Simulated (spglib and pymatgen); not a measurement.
Space group P6₃/mmc (No. 194); a = b = 4.531 Å, c = 9.113 Å, α = β = 90.00°, γ = 120.00°

```json
[
 {"atom": "Tb", "site": "2c", "symmetry": "-6m2", "x": "0.3333", "y": "0.6667", "z": "0.2500"},
 {"atom": "Sn", "site": "2a", "symmetry": "-3m.", "x": "0.0000", "y": "0.0000", "z": "0.0000"},
 {"atom": "Pt", "site": "4f", "symmetry": "3m.", "x": "0.6667", "y": "0.3333", "z": "0.0885"}
]
```

The cell is strained by -3 % along [111]; perpendicular directions and fractional coordinates are kept.

**Question.** Which space group has the crystal after this change?

**Answer.** Monoclinic, point group 2/m (order 4, from 24), Pearson symbol mS16. Geometry alone; nothing is said of energy. Sites in one of the equivalent settings:

Space group C2/c (No. 15); a = 4.504 Å, b = 7.847 Å, c = 8.895 Å, α = γ = 90.00°, β = 91.39°

| atom | site | symmetry | x | y | z |
|---|---|---|---|---|---|
| Tb | 4e | 2 | 0.0000 | 0.3333 | 0.2500 |
| Sn | 4a | -1 | 0.0000 | 0.0000 | 0.0000 |
| Pt | 8f | 1 | 0.0000 | 0.6667 | 0.0885 |

The structure is the DFT-relaxed one (GGA, GGA+U or r2SCAN) of Materials Project entry mp-1078626. Worked out with spglib and pymatgen to 0.01 Å.
